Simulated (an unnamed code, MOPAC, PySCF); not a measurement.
Isomers of C3H6OSi: 1 is C1=CO[SiH2]C1, 2 is O[SiH2]C#CC; one conformer of each (the lowest of an xTB search), B3LYP-D3(BJ)/def2-TZVP minima.
Isomer 1 (charge 0, multiplicity 1):
```json
[
 {"atom": "C", "x (Å)": "1.0461", "y (Å)": "-0.6604", "z (Å)": "-0.0766"},
 {"atom": "C", "x (Å)": "1.3132", "y (Å)": "0.6188", "z (Å)": "-0.3351"},
 {"atom": "O", "x (Å)": "0.2886", "y (Å)": "1.5394", "z (Å)": "-0.3051"},
 {"atom": "Si", "x (Å)": "-1.1518", "y (Å)": "0.7467", "z (Å)": "0.0810"},
 {"atom": "C", "x (Å)": "-0.4031", "y (Å)": "-0.9834", "z (Å)": "0.2338"},
 {"atom": "H", "x (Å)": "1.8185", "y (Å)": "-1.4165", "z (Å)": "-0.0887"},
 {"atom": "H", "x (Å)": "2.2793", "y (Å)": "1.0401", "z (Å)": "-0.5757"},
 {"atom": "H", "x (Å)": "-1.7143", "y (Å)": "1.3093", "z (Å)": "1.3282"},
 {"atom": "H", "x (Å)": "-2.1296", "y (Å)": "0.9226", "z (Å)": "-1.0151"},
 {"atom": "H", "x (Å)": "-0.5221", "y (Å)": "-1.4174", "z (Å)": "1.2299"},
 {"atom": "H", "x (Å)": "-0.8248", "y (Å)": "-1.6992", "z (Å)": "-0.4765"}
]
```
Isomer 2 (charge 0, multiplicity 1):
```
atom    x (Å)    y (Å)    z (Å)
----  -------  -------  -------
C      2.4168   0.3182  -0.3296
C      1.0252   0.0100  -0.0542
C     -0.1324  -0.2502   0.1801
Si    -1.8773  -0.6410   0.5161
O     -2.7143   0.6892   1.0192
H      3.0783  -0.2702   0.3098
H      2.6237   1.3748  -0.1463
H      2.6675   0.0995  -1.3697
H     -1.9847  -1.6145   1.6178
H     -2.4597  -1.2063  -0.7230
H     -2.6431   1.4905   0.4946
```

No zero-point or thermal terms.

Rows in 6-31G* carry no dispersion term and start afresh at each structure (6-31G* with six Cartesian d functions). The state that PM3 reach isn't checked.

Codes used: unnamed code; MOPAC for PM3 (differences of heats of formation); PySCF for 6-31G* rows. Values without a source in brackets are computed.

Problem. One of these levels gives 5.87 kcal/mol for the electronic energy of isomer 2 less that of isomer 1. Name it.
A) HF/cc-pV(D+d)Z
B) CAM-B3LYP/def2-TZVPP
C) M06-2X/6-31G*
D) PM3

Solution. A, HF/cc-pV(D+d)Z. The others give 13.22 (PM3), 15.75 (M06-2X/6-31G*), 8.07 (CAM-B3LYP/def2-TZVPP)
